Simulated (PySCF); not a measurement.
Gas-phase reaction: Sb2 + 3 HF → SbH3 + SbF3

Energies from PySCF, thermal terms from the rigid-rotor harmonic-oscillator model, ideal gas at 1 bar. † marks an energy on the PBE0/def2-TZVP geometry and frequencies. MP2 and CCSD(T) freeze the core. All species are closed-shell singlets. Sb: scalar-relativistic def2 core potential, no spin-orbit coupling. MP2 isn't extrapolated to the basis-set limit; its ΔH°(298 K) is -54.9 kJ in def2-SVP and -69.6 kJ in def2-TZVPP. CCSD(T) isn't extrapolated to the basis-set limit; its ΔH°(298 K) is -71.4 kJ in def2-SVP and -111.1 kJ in def2-TZVPP. The harmonic model lacks anharmonicity and excited electronic states, which grow with temperature; levels with a mode under 35 cm⁻¹ are left out.

```json
[
 {"level": "BLYP/def2-TZVP†", "ΔE electronic, kJ": "-155", "ΔH°(298 K), kJ": "-176", "ΔS°(298 K), J/K": "-241", "ΔG°(600 K), kJ": "-30"},
 {"level": "CCSD(T)/def2-SVP†", "ΔE electronic, kJ": "-51", "ΔH°(298 K), kJ": "-71", "ΔS°(298 K), J/K": "-241", "ΔG°(600 K), kJ": "74"},
 {"level": "M06-2X/def2-TZVP†", "ΔE electronic, kJ": "-192", "ΔH°(298 K), kJ": "-213", "ΔS°(298 K), J/K": "-241", "ΔG°(600 K), kJ": "-67"},
 {"level": "MP2/def2-SVP†", "ΔE electronic, kJ": "-34", "ΔH°(298 K), kJ": "-55", "ΔS°(298 K), J/K": "-241", "ΔG°(600 K), kJ": "91"},
 {"level": "PBE/def2-TZVP†", "ΔE electronic, kJ": "-155", "ΔH°(298 K), kJ": "-176", "ΔS°(298 K), J/K": "-241", "ΔG°(600 K), kJ": "-31"},
 {"level": "PBE0/def2-QZVP†", "ΔE electronic, kJ": "-138", "ΔH°(298 K), kJ": "-159", "ΔS°(298 K), J/K": "-241", "ΔG°(600 K), kJ": "-13"},
 {"level": "PBE0/def2-SVP†", "ΔE electronic, kJ": "-116", "ΔH°(298 K), kJ": "-136", "ΔS°(298 K), J/K": "-241", "ΔG°(600 K), kJ": "9"},
 {"level": "ωB97X-V/def2-TZVP†", "ΔE electronic, kJ": "-216", "ΔH°(298 K), kJ": "-236", "ΔS°(298 K), J/K": "-241", "ΔG°(600 K), kJ": "-91"}
]
```
ΔH° is lowest at ωB97X-V/def2-TZVP† and highest at MP2/def2-SVP†. No reference value is set beside these.
